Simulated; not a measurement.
Consider interstitial H in BeS (F-43m), charge state +1. These are PBE, PAW (plane waves to 420 eV) values and carry that method's errors.

The input:

Input for a build of the program from before 0.2:
```yaml
crystal:
  lattice:
    - [9.75206818, 0.0, 0.0]
    - [0.0, 9.75206818, 0.0]
    - [0.0, 0.0, 9.75206818]
  atoms:
    - { symbol: Be, position: [-0.00267423, 0.00404989, 0.0009109] }
    - { symbol: Be, position: [-0.00505356, 0.00058051, 0.49640932] }
    - { symbol: Be, position: [-0.00041241, 0.50229796, 0.0013648] }
    - { symbol: Be, position: [-0.00115809, 0.5012653, 0.50029941] }
    - { symbol: Be, position: [0.50819835, -0.0018467, 0.00965981] }
    - { symbol: Be, position: [0.49945149, 0.00405421, 0.49878224] }
    - { symbol: Be, position: [0.50083128, 0.50433575, 0.00229372] }
    - { symbol: Be, position: [0.49989894, 0.50229846, 0.50105119] }
    - { symbol: S, position: [0.12479805, 0.12708122, 0.12556662] }
    - { symbol: S, position: [0.121109, 0.12689817, 0.62257147] }
    - { symbol: S, position: [0.12476735, 0.62731891, 0.12568674] }
    - { symbol: S, position: [0.12396708, 0.62593588, 0.62543347] }
    - { symbol: S, position: [0.6276268, 0.12868733, 0.12908962] }
    - { symbol: S, position: [0.62410235, 0.12708106, 0.62626347] }
    - { symbol: S, position: [0.62526465, 0.628187, 0.12673209] }
    - { symbol: S, position: [0.62422314, 0.62731993, 0.62622892] }
    - { symbol: Be, position: [-0.000385, 0.2525091, 0.25124135] }
    - { symbol: Be, position: [-0.00260426, 0.25189737, 0.75281514] }
    - { symbol: Be, position: [-0.00117929, 0.75142242, 0.25016985] }
    - { symbol: Be, position: [-0.00503498, 0.74750476, 0.74957894] }
    - { symbol: Be, position: [0.50067009, 0.25337923, 0.25305833] }
    - { symbol: Be, position: [0.50870743, 0.26137915, 0.74738284] }
    - { symbol: Be, position: [0.49994878, 0.75218825, 0.25122299] }
    - { symbol: Be, position: [0.49946532, 0.74971782, 0.75282474] }
    - { symbol: S, position: [0.12485502, 0.37670884, 0.37632692] }
    - { symbol: S, position: [0.12472928, 0.37664223, 0.87592094] }
    - { symbol: S, position: [0.12399897, 0.8765308, 0.37484155] }
    - { symbol: S, position: [0.12096483, 0.87343695, 0.87614565] }
    - { symbol: S, position: [0.62521006, 0.37774341, 0.37697962] }
    - { symbol: S, position: [0.62804738, 0.38067839, 0.87760053] }
    - { symbol: S, position: [0.6241635, 0.87744599, 0.37626538] }
    - { symbol: S, position: [0.62408049, 0.87721263, 0.87583596] }
    - { symbol: Be, position: [0.24943043, 0.00204716, 0.25068592] }
    - { symbol: Be, position: [0.20590248, -0.04213039, 0.70737102] }
    - { symbol: Be, position: [0.24887266, 0.50346487, 0.25244049] }
    - { symbol: Be, position: [0.24941872, 0.5017006, 0.75088447] }
    - { symbol: Be, position: [0.75075878, 0.00129867, 0.25222112] }
    - { symbol: Be, position: [0.74922169, 0.00204516, 0.75089447] }
    - { symbol: Be, position: [0.74996941, 0.5025143, 0.25143161] }
    - { symbol: Be, position: [0.75097832, 0.50346566, 0.7503363] }
    - { symbol: S, position: [0.37454373, 0.12712067, 0.37499598] }
    - { symbol: S, position: [0.39474578, 0.14779243, 0.89619815] }
    - { symbol: S, position: [0.37520575, 0.62644744, 0.37536909] }
    - { symbol: S, position: [0.37454274, 0.62605873, 0.87600618] }
    - { symbol: S, position: [0.8738108, 0.12775689, 0.37527438] }
    - { symbol: S, position: [0.87353359, 0.12711844, 0.87600654] }
    - { symbol: S, position: [0.87454383, 0.62711271, 0.37600947] }
    - { symbol: S, position: [0.87390136, 0.62644324, 0.87667315] }
    - { symbol: Be, position: [0.24591638, 0.26137474, 0.01016395] }
    - { symbol: Be, position: [0.25134939, 0.25190083, 0.49885188] }
    - { symbol: Be, position: [0.25135675, 0.74972066, 0.0009264] }
    - { symbol: Be, position: [0.24810676, 0.74750904, 0.4964337] }
    - { symbol: Be, position: [0.75159453, 0.25338059, 0.00213333] }
    - { symbol: Be, position: [0.7497732, 0.25250569, 0.50107795] }
    - { symbol: Be, position: [0.74975469, 0.75218698, 0.00141167] }
    - { symbol: Be, position: [0.74870696, 0.75142661, 0.50028223] }
    - { symbol: S, position: [0.37613733, 0.38067657, 0.12950812] }
    - { symbol: S, position: [0.37445796, 0.37664219, 0.62619344] }
    - { symbol: S, position: [0.37437297, 0.87721225, 0.12554597] }
    - { symbol: S, position: [0.37468184, 0.87344222, 0.62243307] }
    - { symbol: S, position: [0.8755159, 0.37774127, 0.12667532] }
    - { symbol: S, position: [0.87486523, 0.37670758, 0.62631602] }
    - { symbol: S, position: [0.87480209, 0.87744398, 0.12562662] }
    - { symbol: S, position: [0.87337898, 0.87653108, 0.62546447] }
    - { symbol: H, position: [0.31324916, 0.07109929, 0.81467073] }
  symmetry: { detect: false }
basis:
  ecutwfc: 420
  ecutrho_ratio: 4
  xc_grid: 2
kpoints:
  mp_grid: { grid: [2, 2, 2], shift: [0.5, 0.5, 0.5] }
hamiltonian:
  xc: pbe
  dispersion: none
  pseudopotentials: { kind: paw }
total_charge: 1
scf:
  occupations: { method: fermi_dirac, width: 0.01 }
  n_bands: 142
  lower_state_search: "off"
neb:
  images: 5
  f_tol: 0.05
  max_iterations: 50
  parallel_images: "off"
  order_check: false
  initial_path: idpp
  final_atoms:
    - { symbol: Be, position: [-0.0001037, 0.00404989, 0.00348143] }
    - { symbol: Be, position: [-0.00885261, -0.0018467, 0.49260885] }
    - { symbol: Be, position: [-0.0005576, 0.50229796, 0.00121961] }
    - { symbol: Be, position: [-0.00148652, 0.50433575, 0.49997592] }
    - { symbol: Be, position: [0.50439788, 0.00058051, 0.00586076] }
    - { symbol: Be, position: [0.50202496, 0.00405421, 0.50135571] }
    - { symbol: Be, position: [0.50050779, 0.5012653, 0.00196529] }
    - { symbol: Be, position: [0.49975601, 0.50229846, 0.50090826] }
    - { symbol: S, position: [0.12480066, 0.12711844, 0.12727361] }
    - { symbol: S, position: [0.10460905, 0.14779243, 0.60606142] }
    - { symbol: S, position: [0.12413405, 0.62644324, 0.12690584] }
    - { symbol: S, position: [0.12480102, 0.62605873, 0.62626446] }
    - { symbol: S, position: [0.62553282, 0.12775689, 0.1269964] }
    - { symbol: S, position: [0.62581122, 0.12712067, 0.62626347] }
    - { symbol: S, position: [0.62479773, 0.62711271, 0.12626337] }
    - { symbol: S, position: [0.62543811, 0.62644744, 0.62560145] }
    - { symbol: Be, position: [-0.00132613, 0.25338059, 0.24921267] }
    - { symbol: Be, position: [-0.00935675, 0.26137474, 0.75489082] }
    - { symbol: Be, position: [-0.00060447, 0.75218698, 0.25105251] }
    - { symbol: Be, position: [-0.0001192, 0.74972066, 0.74945045] }
    - { symbol: Be, position: [0.49972925, 0.25250569, 0.251034] }
    - { symbol: Be, position: [0.50195532, 0.25190083, 0.74945781] }
    - { symbol: Be, position: [0.50052497, 0.75142661, 0.25210024] }
    - { symbol: Be, position: [0.5043735, 0.74750904, 0.75270044] }
    - { symbol: S, position: [0.12320667, 0.38067839, 0.37275982] }
    - { symbol: S, position: [0.12488626, 0.37664223, 0.87607792] }
    - { symbol: S, position: [0.12497124, 0.87721263, 0.37672671] }
    - { symbol: S, position: [0.12466155, 0.87343695, 0.87984237] }
    - { symbol: S, position: [0.62382758, 0.37774341, 0.37559714] }
    - { symbol: S, position: [0.62448028, 0.37670884, 0.87595218] }
    - { symbol: S, position: [0.62454182, 0.87744599, 0.3766437] }
    - { symbol: S, position: [0.62596565, 0.8765308, 0.87680823] }
    - { symbol: Be, position: [0.24991273, 0.00204516, 0.25158551] }
    - { symbol: Be, position: [0.29343618, -0.04213039, 0.79490472] }
    - { symbol: Be, position: [0.2504709, 0.50346566, 0.24982888] }
    - { symbol: Be, position: [0.24992273, 0.5017006, 0.75138848] }
    - { symbol: Be, position: [0.74858608, 0.00129867, 0.25004842] }
    - { symbol: Be, position: [0.75012128, 0.00204716, 0.75137677] }
    - { symbol: Be, position: [0.74937559, 0.5025143, 0.25083779] }
    - { symbol: Be, position: [0.74836671, 0.50346487, 0.75193454] }
    - { symbol: S, position: [0.37454373, 0.12708106, 0.37670485] }
    - { symbol: S, position: [0.37823573, 0.12689817, 0.8796982] }
    - { symbol: S, position: [0.37457828, 0.62731993, 0.37658406] }
    - { symbol: S, position: [0.37537373, 0.62593588, 0.87684012] }
    - { symbol: S, position: [0.87171758, 0.12868733, 0.3731804] }
    - { symbol: S, position: [0.87524058, 0.12708122, 0.87600915] }
    - { symbol: S, position: [0.87407511, 0.628187, 0.37554255] }
    - { symbol: S, position: [0.87512046, 0.62731891, 0.87603985] }
    - { symbol: Be, position: [0.24799206, 0.25189737, 0.00341146] }
    - { symbol: Be, position: [0.25342436, 0.26137915, 0.49209977] }
    - { symbol: Be, position: [0.25122826, 0.74750476, 0.00584218] }
    - { symbol: Be, position: [0.24798246, 0.74971782, 0.50134188] }
    - { symbol: Be, position: [0.74956585, 0.2525091, 0.0011922] }
    - { symbol: Be, position: [0.74774887, 0.25337923, 0.50013711] }
    - { symbol: Be, position: [0.75063735, 0.75142242, 0.00198649] }
    - { symbol: Be, position: [0.74958421, 0.75218825, 0.50085842] }
    - { symbol: S, position: [0.37449118, 0.37670758, 0.12594197] }
    - { symbol: S, position: [0.37461376, 0.37664219, 0.62634924] }
    - { symbol: S, position: [0.37534273, 0.87653108, 0.12742822] }
    - { symbol: S, position: [0.37837413, 0.87344222, 0.62612536] }
    - { symbol: S, position: [0.87413188, 0.37774127, 0.1252913] }
    - { symbol: S, position: [0.87129908, 0.38067657, 0.62466987] }
    - { symbol: S, position: [0.87518058, 0.87744398, 0.12600511] }
    - { symbol: S, position: [0.87526123, 0.87721225, 0.62643423] }
    - { symbol: H, position: [0.18613647, 0.07109929, 0.68755804] }
output:
  forces: true
```

Output (shortened: later set-up and iteration lines, positions, band rows, forces cut):

```
WARN dft: RAYON_NUM_THREADS=4 ignored (pool sized by the plan → 4); use --threads N
Pseudopotentials: kind: paw
Pseudopotential: Be, paw, valence charge 2
Pseudopotential: S, paw, valence charge 6
Pseudopotential: H, paw, valence charge 1
Functional definition: PBE
NEB image 0
Crystal: 65 atoms, lattice volume = 927.449 Å³
Basis set: ecut = 420 eV, 18037 PW (Γ), exchange–correlation on 144×144×144 points (8 copies of the dense FFT grid, shifted against one another)
Bands: 142, of which v1, the nominal top of the filled ones, is band 128 counted from 1 (127 counted from 0)
Symmetry: 1 space group operations
k-points: 4 of 8 (time reversal used)
Initial density: superposition of atomic densities (neutral atoms scaled as one to the charged cell's electrons …
Initial wavefunctions: pseudopotential atomic-orbital guess
Eigensolver: davidson
Functional: x = pbe(κ = 0.804, μ = 0.2195149727645171), c = pbe(β = 0.06672455060314922)
SCF iter   1: F=—  HF=-31923.750930 eV  |F-HF|=—  |Δ(HF+E_count)|=         —  Δρ=1.63e-3  dr2=5.03e-2  ethr=1.77e-3  ⟨swp⟩=9.0  Hψ=2897  notcnv=0  defer=14
all-band conjugate gradients solve this SCF's bands
preconditioner: auto → Resta (q_TF=auto, 2.201 Å⁻¹)
SCF iter   2: F=—  HF=-31923.732123 eV  |F-HF|=—  |Δ(HF+E_count)|=   1.88e-2  Δρ=6.93e-4  dr2=6.57e-3  ethr=1.97e-5  ⟨swp⟩=3.0  Hψ=1228  notcnv=0  defer=40
SCF iter   3: F=—  HF=-31923.733152 eV  |F-HF|=—  |Δ(HF+E_count)|=   1.03e-3  Δρ=2.38e-4  dr2=8.75e-4  ethr=2.57e-6  ⟨swp⟩=2.0  Hψ=1056  notcnv=0  defer=40
SCF iter   4: F=—  HF=-31923.733367 eV  |F-HF|=—  |Δ(HF+E_count)|=   2.15e-4  Δρ=6.18e-5  dr2=5.57e-5  ethr=3.42e-7  ⟨swp⟩=2.0  Hψ=1044  notcnv=0  defer=40
SCF iter   5: F=—  HF=-31923.734476 eV  |F-HF|=—  |Δ(HF+E_count)|=   1.11e-3  Δρ=1.49e-5  dr2=2.79e-6  ethr=2.18e-8  ⟨swp⟩=2.0  Hψ=1040  notcnv=0  defer=40
SCF iter   6: F=—  HF=-31923.734477 eV  |F-HF|=—  |Δ(HF+E_count)|=   1.56e-6  Δρ=3.44e-6  dr2=1.86e-7  ethr=1.09e-9  ⟨swp⟩=2.0  Hψ=1017  notcnv=0  defer=40
SCF iter   7: F=-31923.734477 eV  HF=-31923.734477 eV  |F-HF|=6.78e-9  |Δ(HF+E_count)|=   9.11e-8  Δρ=9.39e-7  dr2=1.10e-8  ethr=3.91e-11  ⟨swp⟩=4.0  Hψ=1992  notcnv=0
SCF 1 converged in 7 iterations: F = -31923.734477 eV  dr2 = 1.10e-8
NSCF: frozen V_eff on 4 k-points
SCF 2 converged in 7 iterations: F = -31923.734477 eV  dr2 = 1.09e-8
NSCF: frozen V_eff on 4 k-points
SCF 3 converged in 7 iterations: F = -31923.210289 eV  dr2 = 4.61e-8
SCF 4 converged in 8 iterations: F = -31922.493289 eV  dr2 = 1.26e-8
SCF 5 converged in 7 iterations: F = -31922.187138 eV  dr2 = 9.50e-8
SCF 6 converged in 8 iterations: F = -31922.493289 eV  dr2 = 1.20e-8
SCF 7 converged in 7 iterations: F = -31923.210289 eV  dr2 = 4.66e-8
density extrapolation: transplant  |δρ|_rms = 3.913e-2 e/Å³  SAD shift = 1.198e-2 e/Å³
SCF 8 converged in 6 iterations: F = -31923.615666 eV  dr2 = 6.54e-8
density extrapolation: transplant  |δρ|_rms = 3.901e-2 e/Å³  SAD shift = 2.411e-2 e/Å³
SCF 9 converged in 7 iterations: F = -31923.343770 eV  dr2 = 2.73e-8
density extrapolation: transplant  |δρ|_rms = 3.899e-2 e/Å³  SAD shift = 2.522e-2 e/Å³
SCF 10 converged in 7 iterations: F = -31923.063569 eV  dr2 = 1.23e-8
density extrapolation: transplant  |δρ|_rms = 3.901e-2 e/Å³  SAD shift = 2.411e-2 e/Å³
SCF 11 converged in 7 iterations: F = -31923.343767 eV  dr2 = 2.74e-8
density extrapolation: transplant  |δρ|_rms = 3.913e-2 e/Å³  SAD shift = 1.198e-2 e/Å³
SCF 12 converged in 6 iterations: F = -31923.615665 eV  dr2 = 6.62e-8
density extrapolation: transplant  |δρ|_rms = 3.927e-2 e/Å³  SAD shift = 7.785e-3 e/Å³
SCF 13 converged in 6 iterations: F = -31923.641881 eV  dr2 = 7.05e-8
density extrapolation: transplant  |δρ|_rms = 3.904e-2 e/Å³  SAD shift = 1.346e-2 e/Å³
SCF 14 converged in 7 iterations: F = -31923.408080 eV  dr2 = 1.49e-8
density extrapolation: transplant  |δρ|_rms = 3.886e-2 e/Å³  SAD shift = 1.819e-2 e/Å³
SCF 15 converged in 7 iterations: F = -31923.238138 eV  dr2 = 1.07e-8
density extrapolation: transplant  |δρ|_rms = 3.904e-2 e/Å³  SAD shift = 1.346e-2 e/Å³
SCF 16 converged in 7 iterations: F = -31923.408084 eV  dr2 = 1.48e-8
density extrapolation: transplant  |δρ|_rms = 3.927e-2 e/Å³  SAD shift = 7.785e-3 e/Å³
SCF 17 converged in 6 iterations: F = -31923.641882 eV  dr2 = 7.01e-8
density extrapolation: transplant  |δρ|_rms = 3.957e-2 e/Å³  SAD shift = 5.020e-3 e/Å³
SCF 18 converged in 6 iterations: F = -31923.705388 eV  dr2 = 1.60e-8
density extrapolation: transplant  |δρ|_rms = 3.923e-2 e/Å³  SAD shift = 1.281e-2 e/Å³
SCF 19 converged in 6 iterations: F = -31923.548446 eV  dr2 = 7.33e-8
density extrapolation: transplant  |δρ|_rms = 3.870e-2 e/Å³  SAD shift = 1.275e-2 e/Å³
SCF 20 converged in 6 iterations: F = -31923.354139 eV  dr2 = 2.72e-8
density extrapolation: transplant  |δρ|_rms = 3.923e-2 e/Å³  SAD shift = 1.281e-2 e/Å³
SCF 21 converged in 6 iterations: F = -31923.548446 eV  dr2 = 7.38e-8
density extrapolation: transplant  |δρ|_rms = 3.957e-2 e/Å³  SAD shift = 5.020e-3 e/Å³
SCF 22 converged in 6 iterations: F = -31923.705388 eV  dr2 = 1.60e-8
density extrapolation: transplant  |δρ|_rms = 3.937e-2 e/Å³  SAD shift = 2.244e-3 e/Å³
SCF 23 converged in 5 iterations: F = -31923.709594 eV  dr2 = 3.18e-8
density extrapolation: transplant  |δρ|_rms = 3.908e-2 e/Å³  SAD shift = 4.628e-3 e/Å³
SCF 24 converged in 6 iterations: F = -31923.570128 eV  dr2 = 7.86e-9
density extrapolation: transplant  |δρ|_rms = 3.873e-2 e/Å³  SAD shift = 4.519e-3 e/Å³
SCF 25 converged in 5 iterations: F = -31923.369903 eV  dr2 = 9.28e-8
density extrapolation: transplant  |δρ|_rms = 3.908e-2 e/Å³  SAD shift = 4.628e-3 e/Å³
SCF 26 converged in 6 iterations: F = -31923.570125 eV  dr2 = 7.96e-9
density extrapolation: transplant  |δρ|_rms = 3.937e-2 e/Å³  SAD shift = 2.244e-3 e/Å³
SCF 27 converged in 5 iterations: F = -31923.709594 eV  dr2 = 3.17e-8
density extrapolation: transplant  |δρ|_rms = 3.939e-2 e/Å³  SAD shift = 7.546e-4 e/Å³
SCF 28 converged in 4 iterations: F = -31923.709852 eV  dr2 = 9.28e-8
density extrapolation: transplant  |δρ|_rms = 3.911e-2 e/Å³  SAD shift = 1.386e-3 e/Å³
SCF 29 converged in 5 iterations: F = -31923.573658 eV  dr2 = 3.34e-8
density extrapolation: transplant  |δρ|_rms = 3.872e-2 e/Å³  SAD shift = 1.303e-3 e/Å³
SCF 30 converged in 5 iterations: F = -31923.371696 eV  dr2 = 2.31e-8
density extrapolation: transplant  |δρ|_rms = 3.911e-2 e/Å³  SAD shift = 1.386e-3 e/Å³
SCF 31 converged in 5 iterations: F = -31923.573655 eV  dr2 = 3.37e-8
density extrapolation: transplant  |δρ|_rms = 3.939e-2 e/Å³  SAD shift = 7.546e-4 e/Å³
SCF 32 converged in 4 iterations: F = -31923.709851 eV  dr2 = 9.39e-8
NSCF: frozen V_eff on 4 k-points
NSCF: frozen V_eff on 4 k-points
NSCF: frozen V_eff on 4 k-points
NSCF: frozen V_eff on 4 k-points
NSCF: frozen V_eff on 4 k-points
SCF converged after 5 iterations
Stability not checked (too_few_readings)
Free energy (F): -31923.371696 eV
Harris-Foulkes:  -31923.371696 eV  (|F-HF|=6.11e-9)
Internal energy: -31923.371696 eV  (E = F + TS)
E sigma→0 (E₀):  -31923.371696 eV
Fermi energy:    6.578018 eV
--- Per-component energies (eV) ---
  E_band       = 11.664534
  E_kinetic    = 4092.043757
  E_local      = -3766.687835  (includes V_loc(G=0)·N_el)
  E_nonlocal   = 1047.646782
  E_hartree    = 1159.378781
  E_xc         = -3748.023035
  E_vxc        = -3475.002410  (∫ρ·V_xc dr)
  E_paw        = -21117.455421  (= ΣΔE_a)
  E_vpaw       = -205.091410  (= ΣTr[D̂ρ^β])
  E_aug_tail   = -0.000924  (compensation charges beyond the density's cutoff)
  E_ewald      = -9590.273802
  E_smearing   = -0.000000  (= −TS)
  E_closure    = -0.000000  (closes the sum)
  E_deformation_potential = 12.773456  (in the stress; not in F)
  Σ components = -31923.371696   (vs F -31923.371696, Δ=0.00e0)
  [band-id]    e_kinetic+e_local+e_nonlocal+2·e_hartree+e_vxc+e_vpaw+e_augmentation_tail = 11.665523   (vs E_band 11.664534, Δ=9.89e-4)
--- Band table (eV) ---
  band table: 142 of 142 bands, residual norms ≤ 1.0e-3 eV
--- NEB band (7 images, 6 band iterations, 197 SCF iterations) ---
  forward barrier  = 0.362781 eV
  backward barrier = 0.362781 eV
  lagrangian_above_aufbau_ev (what the smearing adds, to first order; not taken off the barriers): saddle image -0.000000 eV, end points -0.000000 and -0.000000 eV
  climbing image's point = of an order that was not read
  energies are F+E_penalty+E_count in eV, relative to image 0
  climbing-image geometry (image 3):
  cell:  # Å, volume = 927.4493 Å³
    - [9.75206818, 0.0, 0.0]
    - [0.0, 9.75206818, 0.0]
    - [0.0, 0.0, 9.75206818]
```
